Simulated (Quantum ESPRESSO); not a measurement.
Input and output of a self-consistent single point for the (110) slab of CsBr (cut from a parent of space group no. 221; 4 atoms in the cell) (Quantum ESPRESSO).

Method of the run: LDA (PW92), PseudoDojo standard norm-conserving (LDA) pseudopotentials (plane waves; Quantum ESPRESSO).

The change in words: vacuum of 5 angstrom (first run: 14 Å). Reference geometry:
```
CsBr
1.0
    6.15405     0.00000     0.00000
    0.00000     4.35157     0.00000
    0.00000     0.00000    17.05870
Cs Br
2 2
Direct
  0.92857   0.00000   0.41035
  0.42857   0.00000   0.58965
  0.42857   0.50000   0.41035
  0.92857   0.50000   0.58965
```

Reference input (self-consistent single point, DFT, LDA (PW92), plane waves, PseudoDojo standard norm-conserving (LDA) pseudopotentials): ecutwfc = 50 Ry; occupations = smearing; smearing = methfessel-paxton; degauss = 0.019992 Ry; mixing_mode = local-TF; potentials = {Cs: Cs.upf, Br: Br.upf}; K_POINTS = automatic 3 4 1 0 0 0; conv_thr = 1e-10 Ry; mixing_beta = 0.3. This run's input differs from it in these lines:

```diff
@@ -12,3 +12,3 @@
     celldm(2) = 0.707106892465
-    celldm(3) = 2.771945127553
+    celldm(3) = 1.309493384361
     nat = 4
@@ -29,6 +29,6 @@
 ATOMIC_POSITIONS {crystal}
-Cs    0.9285710000    0.0000000000    0.4103480000
-Cs    0.4285710000    0.0000000000    0.5896520000
-Br    0.4285710000   -0.5000000000    0.4103480000
-Br    0.9285710000   -0.5000000000    0.5896520000
+Cs    0.9285710000    0.0000000000    0.3102240000
+Cs    0.4285710000    0.0000000000    0.6897760000
+Br    0.4285710000   -0.5000000000    0.3102240000
+Br    0.9285710000   -0.5000000000    0.6897760000
 K_POINTS {automatic}
```

Output, abridged:

```
     Self-consistent Calculation

     iteration #  1     ecut=    50.00 Ry     beta= 0.30

     Threshold (ethr) on eigenvalues was too large:
     Diagonalizing with lowered threshold

     total energy              =    -157.40429786 Ry
     estimated scf accuracy    <       0.16338953 Ry

     iteration #  2     ecut=    50.00 Ry     beta= 0.30

     negative rho (up, down):  1.287E-05 0.000E+00

     total energy              =    -157.34652824 Ry
     estimated scf accuracy    <       0.11417711 Ry

     iteration #  3     ecut=    50.00 Ry     beta= 0.30

     total energy              =    -157.36371392 Ry
     estimated scf accuracy    <       0.00947449 Ry

   [... 9 blocks of this kind left out ...]

     iteration # 13     ecut=    50.00 Ry     beta= 0.30

     total energy              =    -157.36409427 Ry
     estimated scf accuracy    <          1.5E-09 Ry

     iteration # 14     ecut=    50.00 Ry     beta= 0.30
     End of self-consistent calculation

     the Fermi energy is     2.2479 ev

!    total energy              =    -157.36409427 Ry
     estimated scf accuracy    <          4.2E-11 Ry
     smearing contrib. (-TS)   =       0.00000000 Ry
     internal energy E=F+TS    =    -157.36409427 Ry

     convergence has been achieved in  14 iterations

     Forces acting on atoms (cartesian axes, Ry/au):

     atom    1 type  1   force =    -0.00000001    0.00000000    0.00762347
     atom    2 type  1   force =    -0.00000001    0.00000000   -0.00762347
     atom    3 type  2   force =     0.00000001   -0.00000000    0.00663526
     atom    4 type  2   force =     0.00000001    0.00000000   -0.00663526

     Total force =     0.014293     Total SCF correction =     0.000012

          total   stress  (Ry/bohr**3)                   (kbar)     P=      -19.26
  -0.00019882   0.00000000   0.00000000          -29.25        0.00        0.00
   0.00000000  -0.00008109   0.00000000            0.00      -11.93        0.00
   0.00000000   0.00000000  -0.00011278            0.00        0.00      -16.59

   JOB DONE.
```

The run converged in 14 iterations. Against the reference run the free energy goes down by 26.8 meV/atom, the largest force goes from 0.274 to 0.196 eV/Å and the gap on the mesh goes from 3.650 to 3.279 eV.

The starting cell comes from a database of computed structures (which also holds hypothetical and non-ambient phases and stackings), without a prior relaxation at this level. The slab is cut from that crystal, and its faces are unrelaxed. Its lattice was rescaled in the plane by a random factor within 2.5 % of one. Spin polarisation is off, though cut faces can carry moments; a gap of a slab can lie between surface states.
